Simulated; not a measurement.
**How many bands does the GW gap of KSrBiWO6 (F-43m) need?**

Aim: see how the G0W0 gap of KSrBiWO6 (F-43m) on PBE moves with empty bands and screening cutoff, and what each rung costs.

Program: an electronic-structure code. Level of theory: G0W0 on PBE, plane waves, PAW; PAW set soft_1. Results are calculated unless marked as measured.

This is a report of a sequence of runs, with most program output left out.

## Step 1: Set-up

It takes space group F-43m (No. 216, cubic). The conventional cell has a = 8.545 Å, b = 8.545 Å, c = 8.545 Å, α = 90.00°, β = 90.00°, γ = 90.00°. K has 12 O at 3.03 Å nearest. Nearest to Sr lie 12 O at 3.03 Å. Bi has 6 O at 2.34 Å nearest. Nearest to W lie 6 O at 1.94 Å. Nearest to O lie 1 W at 1.94 Å and 1 Bi at 2.34 Å and 2 K at 3.03 Å and 2 Sr at 3.03 Å. Farther neighbours and most contacts between anions are not listed.

The cell is the Materials Project's (PBE, PBE+U or r2SCAN) relaxed one; the ions were relaxed with PBE or PBE+U in the database cell. Spin-orbit coupling is left out unless a step names it.

## Step 2: 140 empty bands, screening to 54 eV

Now the one-shot GW correction: screening in the RPA, then the self-energy of the levels asked for. This step takes PAW set soft_1 files.

File input.yaml:

```yaml
crystal:
  lattice:
    - [0.0, 4.27241772, 4.27241772]
    - [4.27241772, 0.0, 4.27241772]
    - [4.27241772, 4.27241772, 0.0]
  atoms:
    - { symbol: K, position: [0.25, 0.25, 0.25] }
    - { symbol: Sr, position: [0.75, 0.75, 0.75] }
    - { symbol: Bi, position: [0.0, 0.0, 0.0] }
    - { symbol: W, position: [0.5, 0.5, 0.5] }
    - { symbol: O, position: [0.7264775472, 0.2735224528, 0.2735224528] }
    - { symbol: O, position: [0.2735224528, 0.7264775472, 0.7264775472] }
    - { symbol: O, position: [0.7264775472, 0.7264775472, 0.2735224528] }
    - { symbol: O, position: [0.2735224528, 0.2735224528, 0.7264775472] }
    - { symbol: O, position: [0.2735224528, 0.7264775472, 0.2735224528] }
    - { symbol: O, position: [0.7264775472, 0.2735224528, 0.7264775472] }
kpoints:
  mp_grid: { grid: [4, 4, 4] }
hamiltonian:
  xc: pbe
  pseudopotentials: { kind: paw, paw: { folder: soft_1 } }
scf:
  occupations: { method: fixed }
gw:
  n_empty_bands: 140
  ecut_chi: 54
  qp_bands: [v3, c3]
  qp_kpoints: band_edges
  screening: { model: contour_deformation }
```

Run with:

```bash
$ dft run input.yaml --threads 2 --pin off --max-ram 92160MiB --backend cuda --events-out ev --progress --plain --runs-dir out --devices 1 --max-vram 13GiB
```

Run time: 12 s. Hardware: 1 × NVIDIA H100 80GB HBM3 (shared by 6 runs) with 2 threads of AMD EPYC 7R13 (Zen 3), shared host; peak memory 1.2 GiB; 13 s of CPU time.

This step gave:

* bands summed: 182
* RPA ε∞ on this mesh (eigenvalues): 5.527, 5.527, 5.527
* plane waves in the screening matrix: 137
* q-points in the mesh: 64
* G0W0 gap on the mesh: 2.743 eV
* k of the valence top: 0, 0, -0.5
* k of the conduction bottom: 0, 0, -0.5
* starting gap on the mesh: 1.987 eV
* Z at the valence top: 0.7627
* Z at the conduction bottom: 0.7838
* least direct G0W0 gap on the computed points: 2.743 eV

The gap on the mesh goes from 1.99 eV to 2.74 eV, a correction of +0.76 eV. Between the two edge states, bare exchange in place of the xc potential would open the gap by 7.84 eV, and correlation takes back 7.09 eV.

## Step 3: 397 empty bands, screening to 108 eV

Bands and screening cutoff are moved together, since each hides the error of the other.

Edit input.yaml of step 2 so:

```diff
@@ -24,4 +24,4 @@
 gw:
-  n_empty_bands: 140
-  ecut_chi: 54
+  n_empty_bands: 397
+  ecut_chi: 108
   qp_bands: [v3, c3]
```

Wall time 24 s (1 × NVIDIA H100 80GB HBM3 (shared by 6 runs) with 2 threads); peak memory 1.6 GiB.

This step gave:

```
bands summed                                 : 439
RPA ε∞ on this mesh (eigenvalues)            : 5.467, 5.467, 5.467
plane waves in the screening matrix          : 411
q-points in the mesh                         : 64
G0W0 gap on the mesh                         : 2.787 eV
k of the valence top                         : 0, 0, -0.5
k of the conduction bottom                   : 0, 0, -0.5
starting gap on the mesh                     : 1.987 eV
Z at the valence top                         : 0.7555
Z at the conduction bottom                   : 0.7782
least direct G0W0 gap on the computed points : 2.787 eV
```

Against the run with 4×4×4 mesh, 140 empty bands, screening to 54 eV, PAW set soft_1 files, the gap moves by +0.04 eV.

## Step 4: 855 empty bands, screening to 180 eV

Edit input.yaml of step 3 so:

```diff
@@ -24,4 +24,4 @@
 gw:
-  n_empty_bands: 397
-  ecut_chi: 108
+  n_empty_bands: 855
+  ecut_chi: 180.0
   qp_bands: [v3, c3]
```

Run time: 47 s. Hardware: 1 × NVIDIA H100 80GB HBM3 (shared by 6 runs) with 2 threads; peak memory 2.8 GiB.

Numbers from this step:

| Property | Result |
| --- | --- |
| bands summed | 897 |
| RPA ε∞ on this mesh (eigenvalues) | 5.422, 5.422, 5.422 |
| plane waves in the screening matrix | 869 |
| G0W0 gap on the mesh | 2.935 eV |
| k of the valence top | 0, 0, -0.5 |
| k of the conduction bottom | 0, 0, -0.5 |
| starting gap on the mesh | 1.987 eV |
| least direct G0W0 gap on the computed points | 2.935 eV |

Against the run with 4×4×4 mesh, 397 empty bands, screening to 108 eV, PAW set soft_1 files, the gap moves by +0.15 eV.

## Step 5: Changing the k mesh: 2×2×2 mesh, 397 empty bands, screening to 108 eV, PAW set soft_1 files

A second mesh at equal bands and cutoff isolates the sampling error. Bands and cutoff differ from the step before, so it is read against an earlier run that matches them.

Edit input.yaml of step 4 so:

```diff
@@ -17,3 +17,3 @@
 kpoints:
-  mp_grid: { grid: [4, 4, 4] }
+  mp_grid: { grid: [2, 2, 2] }
 hamiltonian:
@@ -24,4 +24,4 @@
 gw:
-  n_empty_bands: 855
-  ecut_chi: 180.0
+  n_empty_bands: 397
+  ecut_chi: 108
   qp_bands: [v3, c3]
```

Run time: 7.5 s. Hardware: 1 × NVIDIA H100 80GB HBM3 (shared by 6 runs) with 2 threads; peak memory 1.2 GiB.

This step gave:

```
bands summed                                 : 439
RPA ε∞ on this mesh (eigenvalues)            : 7.343, 7.343, 7.343
plane waves in the screening matrix          : 411
G0W0 gap on the mesh                         : 2.666 eV
k of the valence top                         : 0, 0, -0.5
k of the conduction bottom                   : 0, 0, -0.5
starting gap on the mesh                     : 1.952 eV
least direct G0W0 gap on the computed points : 2.666 eV
```

Against the run with 4×4×4 mesh, 397 empty bands, screening to 108 eV, PAW set soft_1 files, the gap moves by −0.12 eV, while the start moved by −0.03 eV.

## Step 6: Changing the frequency model: 4×4×4 mesh, 855 empty bands, screening to 180 eV, plasmon pole, PAW set soft_1 files

A plasmon pole stands in for the full frequency dependence of the screening; this run shows what that costs in accuracy. Bands and cutoff differ from the step before, so it is read against an earlier run that matches them.

Edit input.yaml of step 5 so:

```diff
@@ -17,3 +17,3 @@
 kpoints:
-  mp_grid: { grid: [2, 2, 2] }
+  mp_grid: { grid: [4, 4, 4] }
 hamiltonian:
@@ -24,6 +24,6 @@
 gw:
-  n_empty_bands: 397
-  ecut_chi: 108
+  n_empty_bands: 855
+  ecut_chi: 180.0
   qp_bands: [v3, c3]
   qp_kpoints: band_edges
-  screening: { model: contour_deformation }
+  screening: { model: godby_needs }
```

Elapsed: 90 s, on 1 × NVIDIA H100 80GB HBM3 (shared by 6 runs) with 2 threads; peak memory 6 GiB.

This step gave:

* bands summed: 897
* plasmon-pole fit frequency: 27.25 eV
* RPA ε∞ on this mesh (eigenvalues): 5.422, 5.422, 5.422
* plane waves in the screening matrix: 869
* G0W0 gap on the mesh: 2.844 eV
* k of the valence top: 0, 0, -0.5
* k of the conduction bottom: 0, 0, -0.5
* starting gap on the mesh: 1.987 eV
* least direct G0W0 gap on the computed points: 2.844 eV

Against the run with 4×4×4 mesh, 855 empty bands, screening to 180 eV, PAW set soft_1 files, the gap moves by −0.09 eV.

## Step 7: Changing the files and raising the bands: 4×4×4 mesh, 1267 empty bands, screening to 234 eV, hard PAW files

Other atomic data (hard PAW) test the pseudisation: the cutoff goes from 420 to 930 eV and the valence electrons from 84 to 106, which opens shells that were frozen. Bands and screening cutoff change too, so the step is no clean test of the files.

This step: G0W0 on PBE, plane waves, PAW.

Edit input.yaml of step 6 so:

```diff
@@ -20,3 +20,3 @@
   xc: pbe
-  pseudopotentials: { kind: paw, paw: { folder: soft_1 } }
+  pseudopotentials: { kind: paw, source: dft }
 scf:
@@ -24,6 +24,6 @@
 gw:
-  n_empty_bands: 855
-  ecut_chi: 180.0
+  n_empty_bands: 1267
+  ecut_chi: 234.0
   qp_bands: [v3, c3]
   qp_kpoints: band_edges
-  screening: { model: godby_needs }
+  screening: { model: contour_deformation }
```

The job ended after 2.2 min (1 × NVIDIA H100 80GB HBM3 (shared by 6 runs) with 2 threads; peak memory 6.1 GiB).

Numbers from this step:

| Item | Value |
| --- | --- |
| bands summed | 1320 |
| RPA ε∞ on this mesh (eigenvalues) | 5.419, 5.419, 5.419 |
| plane waves in the screening matrix | 1243 |
| G0W0 gap on the mesh | 2.955 eV |
| k of the valence top | 0, 0, -0.5 |
| k of the conduction bottom | 0, 0, -0.5 |
| starting gap on the mesh | 1.984 eV |
| least direct G0W0 gap on the computed points | 2.955 eV |

Against the run with 4×4×4 mesh, 855 empty bands, screening to 180 eV, PAW set soft_1 files, the gap moves by +0.020 eV.

## Step 8: Convergence and cost

Times are wall times on 1 × NVIDIA H100 80GB HBM3 (shared by 6 runs) with 2 threads of AMD EPYC 7R13 (Zen 3), shared host, good to a factor of about two.

```
 mesh           files            frequency  bands summed  cutoff (eV)  start (eV)  G0W0 (eV)     time  host memory (GiB)
4×4×4  PAW set soft_1  contour deformation           182           54       1.987      2.743     12 s                1.2
4×4×4  PAW set soft_1  contour deformation           439          108       1.987      2.787     24 s                1.6
4×4×4  PAW set soft_1  contour deformation           897          180       1.987      2.935     47 s                2.8
2×2×2  PAW set soft_1  contour deformation           439          108       1.952      2.666    7.5 s                1.2
4×4×4  PAW set soft_1         plasmon pole           897          180       1.987      2.844     90 s                6.0
4×4×4        hard PAW  contour deformation          1320          234       1.984      2.955  2.2 min                6.1
```

The parts of the quasiparticle energy at the two band edges (eV; QP = start + Σx + Σc − Vxc):

```csv
run,edge,start,Σx,Σc,Vxc,Z,QP
182 bands,valence top,8.55,-25.44,3.37,-22.33,0.76,8.80
182 bands,conduction bottom,10.54,-13.57,-3.72,-18.29,0.78,11.55
439 bands,valence top,8.55,-25.44,3.00,-22.33,0.76,8.43
439 bands,conduction bottom,10.54,-13.57,-4.05,-18.29,0.78,11.22
897 bands,valence top,8.55,-25.44,2.68,-22.33,0.75,8.11
897 bands,conduction bottom,10.54,-13.57,-4.22,-18.29,0.78,11.04
```

## Step 9: What came out

| Quantity | Value |
| --- | --- |
| 182 bands, 54 eV | 2.743 eV |
| 439 bands, 108 eV | 2.787 eV |
| 897 bands, 180 eV | 2.935 eV |
| estimated limit in bands and cutoff | 3.08 eV |
| mesh and start | 4×4×4, PBE |

**Reading.** A line in one over the bands through the two highest rungs gives 3.08 eV, +0.14 eV from the top rung; the pair below gives 2.82 eV, so the estimate is still climbing. The rungs stand 0.34 eV (182 bands), 0.29 eV (439 bands) and 0.14 eV (897 bands) from it. From 182 to 897 bands the gap moves by +0.19 eV while the time grows 4.0-fold. Σc changes by −0.69 eV at the valence top and −0.50 eV at the conduction bottom, so the levels themselves move more than the gap between them. On the 2×2×2 mesh in place of 4×4×4 the gap differs by −0.12 eV, of which −0.03 eV is already in the start. The plasmon-pole model gives −0.09 eV against contour deformation, 10 % of the correction, and saved no time in this program. With hard PAW files and 1320 bands the gap is 2.95 eV; the line for the PAW set soft_1 files gives 2.98 eV at that count, a difference of −0.03 eV that holds the line's own error too. Where an edge is built on 6p states of lead, bismuth or thallium, scalar-relativistic gaps usually stand too wide, by a few tenths to over one eV. The many-body steps are scalar-relativistic: spin-orbit coupling is not in them.

[Paths, hosts, dates, memory and timing lines, banners, echoed tables and standing remarks are left out of the program output.]

[Logs are printed without paths, hosts, clocks, repeated set-up lines and the standing remarks that a program may print on its own settings, such as how far it seeks lower states.]

[Runs of the session that timed out or met a known fault of the program may be left out.]

[Cells called generated may have been cut or substituted from an entry of the Crystallography Open Database or the Materials Project.]

[Hosts, paths, dates, database ids (printed as entryN), source tags and the programs' standing remarks are cut or masked in the printed files.]
